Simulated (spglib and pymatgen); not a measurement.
**TbGaNi in Pnma**

Space group Pnma (No. 62); a = 6.883 Å, b = 4.317 Å, c = 7.180 Å, α = 90.00°, β = 90.00°, γ = 90.00°

| atom | site | symmetry | x | y | z |
|---|---|---|---|---|---|
| Tb | 4c | .m. | 0.0215 | 0.2500 | 0.1967 |
| Ga | 4c | .m. | 0.1785 | 0.2500 | 0.5819 |
| Ni | 4c | .m. | 0.2034 | 0.7500 | 0.4099 |

### Question
Expand the sites to the full conventional cell.

### Answer
12 atoms, in fractional coordinates:

```csv
atom,x,y,z
Tb,0.0215,0.2500,0.1967
Tb,0.4785,0.7500,0.6967
Tb,0.5215,0.2500,0.3033
Tb,0.9785,0.7500,0.8033
Ga,0.1785,0.2500,0.5819
Ga,0.3215,0.7500,0.0819
Ga,0.6785,0.2500,0.9181
Ga,0.8215,0.7500,0.4181
Ni,0.2034,0.7500,0.4099
Ni,0.2966,0.2500,0.9099
Ni,0.7034,0.7500,0.0901
Ni,0.7966,0.2500,0.5901
```

Structure: Materials Project mp-1103670, relaxed with DFT. By spglib and pymatgen, symprec 0.01 Å.
